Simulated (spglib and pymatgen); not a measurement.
An unreduced description of a crystal follows.

```
CELL_PARAMETERS angstrom
     -7.54921    -4.48079     7.65075
      0.00000     0.00000    -7.65075
      7.54921     0.00000     7.65075
ATOMIC_POSITIONS crystal
  Au 0.09847 0.50504 0.59286
  Au 0.59847 0.91268 0.00050
  Au 0.09847 0.66650 0.09286
  Au 0.59847 0.07414 0.50050
  Ce 0.09847 0.49828 0.29677
  Ce 0.59847 0.49810 0.29659
  Ce 0.09847 0.08108 0.79677
  Ce 0.59847 0.08090 0.79659
  Ge 0.09847 0.90246 0.00113
  Ge 0.09847 0.08562 0.50113
  Ge 0.59847 0.67672 0.09223
  Ge 0.59847 0.49356 0.59223
```

### Question
Find the space group, the conventional cell and the occupied Wyckoff positions.

### Answer
Orthorhombic, point group mmm, Pearson symbol oP12; the primitive cell holds 12 atoms. Sites, in one of the equivalent choices of origin:

Space group Pnma (No. 62); a = 7.5492 Å, b = 4.4808 Å, c = 7.6508 Å, α = β = γ = 90.00°

```json
[
 {"atom": "Ce", "site": "4c", "symmetry": ".m.", "x": "0.0001", "y": "0.2500", "z": "0.2914"},
 {"atom": "Ge", "site": "4c", "symmetry": ".m.", "x": "0.2045", "y": "0.2500", "z": "0.9084"},
 {"atom": "Au", "site": "4c", "symmetry": ".m.", "x": "0.2038", "y": "0.7500", "z": "0.0807"}
]
```

Coordinates from mp-20562 of the Materials Project (computed, not measured). By spglib and pymatgen, symprec 0.01 Å.
